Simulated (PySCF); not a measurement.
C₃H₈ClGe (SMILES [CH2][Ge]([CH3])([CH3])[Cl]), doublet, geometry from GFN2-xTB; HF/3-21G run with PySCF.

The PySCF input:
```python
from pyscf import gto, scf

mol = gto.M(
    atom='''
C    -0.68305837    1.77176368   -0.77881214
Ge   -0.07393345    0.02819388   -0.25814201
C     1.57475739   -0.53778847   -1.23747980
C    -1.48542404   -1.37348655   -0.45651371
Cl    0.42643528    0.12953197    1.80601347
H    -0.72044357    2.59780372   -0.09191640
H    -1.00750360    1.98572929   -1.78079424
H     2.38128154    0.16622811   -1.05817881
H     1.88766370   -1.51913946   -0.89391273
H     1.38305960   -0.58433370   -2.30430997
H    -1.09660135   -2.33504469   -0.13520646
H    -2.35020708   -1.12802580    0.15193832
H    -1.79842851   -1.45039674   -1.49247025
''',
    basis='3-21g',
    spin=1,
    verbose=4,
)

mf = scf.UHF(mol)
mf.kernel()
```

Output, abridged:

```
PySCF version 2.14.0

[INPUT] verbose = 4
[INPUT] num. atoms = 13
[INPUT] num. electrons = 75
[INPUT] charge = 0
[INPUT] spin (= nelec alpha-beta = 2S) = 1
[INPUT] symmetry False subgroup None
[INPUT] Mole.unit = angstrom
[INPUT] Symbol           X                Y                Z      unit          X                Y                Z       unit  Magmom
[INPUT]  1 C     -0.683058370000   1.771763680000  -0.778812140000 AA   -1.290793246392   3.348148112652  -1.471741647086 Bohr   0.0
[INPUT]  2 Ge    -0.073933450000   0.028193880000  -0.258142010000 AA   -0.139713971944   0.053278711589  -0.487817700145 Bohr   0.0
[INPUT]  3 C      1.574757390000  -0.537788470000  -1.237479800000 AA    2.975860179735  -1.016272921249  -2.338497906682 Bohr   0.0
[INPUT]  4 C     -1.485424040000  -1.373486550000  -0.456513710000 AA   -2.807044614445  -2.595513415274  -0.862685884009 Bohr   0.0
[INPUT]  5 Cl     0.426435280000   0.129531970000   1.806013470000 AA    0.805845889052   0.244779947675   3.412870835575 Bohr   0.0
[INPUT]  6 H     -0.720443570000   2.597803720000  -0.091916400000 AA   -1.361441035504   4.909137556176  -0.173696822356 Bohr   0.0
[INPUT]  7 H     -1.007503600000   1.985729290000  -1.780794240000 AA   -1.903905873513   3.752484515627  -3.365213397803 Bohr   0.0
[INPUT]  8 H      2.381281540000   0.166228110000  -1.058178810000 AA    4.499969936083   0.314125602104  -1.999668141718 Bohr   0.0
[INPUT]  9 H      1.887663700000  -1.519139460000  -0.893912730000 AA    3.567167408283  -2.870757524420  -1.689250238962 Bohr   0.0
[INPUT] 10 H      1.383059600000  -0.584333700000  -2.304309970000 AA    2.613603857951  -1.104230658354  -4.354514749405 Bohr   0.0
[INPUT] 11 H     -1.096601350000  -2.335044690000  -0.135206460000 AA   -2.072276219328  -4.412594952720  -0.255503179672 Bohr   0.0
[INPUT] 12 H     -2.350207080000  -1.128025800000   0.151938320000 AA   -4.441247717214  -2.131659823443   0.287121812627 Bohr   0.0
[INPUT] 13 H     -1.798428510000  -1.450396740000  -1.492470250000 AA   -3.398537338510  -2.740852610562  -2.820360021561 Bohr   0.0

nuclear repulsion = 469.939179552138
number of shells = 48
number of NR pGTOs = 150
number of NR cGTOs = 78
basis = 3-21g
ecp = {}

******** <class 'pyscf.scf.uhf.UHF'> ********
method = UHF
initial guess = minao
damping factor = 0
level_shift factor = 0
DIIS = <class 'pyscf.scf.diis.CDIIS'>
diis_start_cycle = 1
diis_space = 8
diis_damp = 0
SCF conv_tol = 1e-09
SCF conv_tol_grad = None
SCF max_cycles = 50
direct_scf = True
direct_scf_tol = 1e-13
number electrons alpha = 38  beta = 37
Set gradient conv threshold to 3.16228e-05
init E= -2638.29466520814

cycle= 1 E= -2640.24944137867  delta_E= -1.95  |g|= 0.234  |ddm|= 2.14
cycle= 2 E= -2640.29807837988  delta_E= -0.0486  |g|= 0.0785  |ddm|= 0.44
cycle= 3 E= -2640.30305629784  delta_E= -0.00498  |g|= 0.0276  |ddm|= 0.128
cycle= 4 E= -2640.30397317245  delta_E= -0.000917  |g|= 0.00992  |ddm|= 0.0585
cycle= 5 E= -2640.30417114988  delta_E= -0.000198  |g|= 0.00438  |ddm|= 0.0314
cycle= 6 E= -2640.3042135265  delta_E= -4.24e-05  |g|= 0.00154  |ddm|= 0.0163
cycle= 7 E= -2640.30421787403  delta_E= -4.35e-06  |g|= 0.00041  |ddm|= 0.00537
cycle= 8 E= -2640.30421818162  delta_E= -3.08e-07  |g|= 0.000125  |ddm|= 0.00133
cycle= 9 E= -2640.30421820819  delta_E= -2.66e-08  |g|= 5.66e-05  |ddm|= 0.000334
cycle= 10 E= -2640.30421821399  delta_E= -5.8e-09  |g|= 3.18e-05  |ddm|= 0.000138
cycle= 11 E= -2640.30421821683  delta_E= -2.83e-09  |g|= 1.09e-05  |ddm|= 0.000138
cycle= 12 E= -2640.30421821714  delta_E= -3.12e-10  |g|= 2.82e-06  |ddm|= 4.86e-05
Extra cycle  E= -2640.30421821715  delta_E= -1.36e-11  |g|= 1.56e-06  |ddm|= 5.19e-06
converged SCF energy = -2640.30421821715  <S^2> = 0.7618694  2S+1 = 2.0118344
```
